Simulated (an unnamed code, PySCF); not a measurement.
Conformers of C5H6O2 (SMILES OCc1ccco1), B3LYP-D3(BJ)/def2-TZVP minima from an xTB search, which can miss the lowest.
Conformer 1 (charge 0, multiplicity 1):
| atom | x (Å) | y (Å) | z (Å) |
|---|---|---|---|
| O | 2.4345 | 0.4333 | 0.8523 |
| C | 1.6982 | -0.2752 | -0.1459 |
| C | 0.2303 | -0.0939 | -0.0363 |
| C | -0.6945 | 0.5944 | -0.7528 |
| C | -1.9544 | 0.3929 | -0.1033 |
| C | -1.7049 | -0.4003 | 0.9660 |
| O | -0.3803 | -0.7126 | 1.0234 |
| H | 2.1321 | 0.1320 | 1.7163 |
| H | 2.0313 | 0.1195 | -1.1044 |
| H | 1.9446 | -1.3433 | -0.1138 |
| H | -0.5020 | 1.1805 | -1.6354 |
| H | -2.9121 | 0.7879 | -0.3965 |
| H | -2.3228 | -0.8153 | 1.7421 |

Correlated levels freeze the cores. CBS(a, b) extrapolates the correlation energy as X⁻³ and adds the Hartree–Fock energy of set b. MP2 and its Hartree–Fock in cc-pVQZ are density fitted. Rows in 6-31G* carry no dispersion term and start afresh at each structure (6-31G* with six Cartesian d functions).

Programs: unnamed code; PySCF for 6-31G* rows. Values without a source in brackets are computed.

Electronic energies of 3 conformers above conformer 1 (kcal/mol):

| level | conformer 1 | conformer 2 | conformer 3 |
|---|---|---|---|
| PBE/def2-TZVPP | 0.00 | -0.04 | 2.24 |
| B3LYP/6-31G* | 0.00 | 0.23 | 2.27 |
| wB97M-V/def2-TZVPP | 0.00 | 0.19 | 1.64 |
| MP2/CBS(cc-pVTZ, cc-pVQZ) + ΔCCSD(T)/cc-pVTZ | 0.00 | 0.25 | 1.68 |

Problem. Give Boltzmann populations at 298.15 K for each level, counting each conformer once and leaving out zero-point, thermal and symmetry terms.

Solution. 
Weights exp(−E/RT) with RT = 0.5925 kcal/mol, divided by their sum:
- PBE/def2-TZVPP: 48 %, 51 %, 1 %
- B3LYP/6-31G*: 59 %, 40 %, 1 %
- wB97M-V/def2-TZVPP: 56 %, 40 %, 4 %
- MP2/CBS(cc-pVTZ, cc-pVQZ) + ΔCCSD(T)/cc-pVTZ: 58 %, 38 %, 3 %
The share of conformer 1 runs from 48 to 59 % over these levels.
